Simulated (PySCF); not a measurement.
Gas-phase reaction: 2 WOF4 + F2 + 2 HF ⇌ 2 WF6 + 2 OH

Method: PySCF energies plus ideal-gas RRHO corrections (1 bar). † marks an energy on the PBE0/def2-TZVP geometry and frequencies; other levels use their own. MP2 and CCSD(T) freeze the core. Open shells (unrestricted): OH (multiplicity 2); the rest are closed-shell singlets. Spin-orbit splitting is ignored; it lowers the true energy and changes the entropy of OH. W: scalar-relativistic def2 core potential, no spin-orbit coupling. MP2 isn't extrapolated to the basis-set limit. CCSD(T) isn't extrapolated to the basis-set limit. Warning, large T1 diagnostic: WF6, WOF4 (CCSD(T)/def2-SVP†).

PBE/def2-SVP gives ΔH°(298 K) = -113 kJ.

What do MP2/def2-SVP†, CCSD(T)/def2-SVP†, HF/def2-TZVP† give?

MP2/def2-SVP†: 2 kJ; CCSD(T)/def2-SVP†: -79 kJ; HF/def2-TZVP†: -334 kJ. For scale, ΔH°(298 K) is -113 kJ at this level, -114 kJ at ωB97M-V/def2-TZVP†, and runs from -551 to 35 kJ over the 17 levels computed († marks an energy on the PBE0/def2-TZVP geometry).
